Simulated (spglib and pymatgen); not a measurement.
## Mn$_{29}$H$_{2}$ structure problem

Space group Cm (No. 8); a = 8.673 Å, b = 12.242 Å, c = 7.494 Å, α = γ = 90.00°, β = 125.27°

```
atom  site  symmetry       x       y       z
----  ----  --------  ------  ------  ------
Mn      2a         m  0.0000  0.0000  0.9999
Mn      4b         1  0.2250  0.4035  0.6278
Mn      2a         m  0.1274  0.5000  0.8223
Mn      4b         1  0.4929  0.3137  0.8075
Mn      4b         1  0.1854  0.1862  0.1912
Mn      4b         1  0.2839  0.0891  0.0000
Mn      4b         1  0.0962  0.0956  0.3725
Mn      2a         m  0.3056  0.5000  0.1788
Mn      4b         1  0.4556  0.1599  0.6154
Mn      2a         m  0.1116  0.5000  0.2890
Mn      4b         1  0.0122  0.3078  0.3198
Mn      4b         1  0.1936  0.1936  0.6805
Mn      4b         1  0.0328  0.3555  0.9999
Mn      4b         1  0.3400  0.3401  0.3871
Mn      2a         m  0.3229  0.0000  0.7113
Mn      2a         m  0.3616  0.0000  0.3610
Mn      4b         1  0.3188  0.3194  0.9996
Mn      2a         m  0.0001  0.0000  0.6389
H       4b         1  0.2300  0.2301  0.4601
```

Problem. List the spots of the zero-order Laue zone for the beam along [1 -1 0].

Solution. one of each Friedel pair, out to 0.59 1/Å (kinematic intensities, thin crystal, no double diffraction; above 0.5 % of the strongest):

```csv
hkl,g (1/Å),d (Å),I (%)
220,0.326,3.065,1.5
2 2 -2,0.327,3.062,1.7
002,0.327,3.059,1.9
112,0.432,2.314,0.6
1 1 -3,0.432,2.312,0.6
330,0.489,2.043,100
3 3 -3,0.490,2.041,99
003,0.490,2.040,95
4 4 -2,0.565,1.769,16
222,0.566,1.768,16
2 2 -4,0.566,1.766,16
4 4 -1,0.588,1.700,11
331,0.588,1.699,9.4
4 4 -3,0.589,1.699,12
113,0.589,1.698,11
3 3 -4,0.589,1.697,10
```

Structure: Materials Project mp-1222194, relaxed with DFT. By spglib and pymatgen, symprec 0.01 Å.
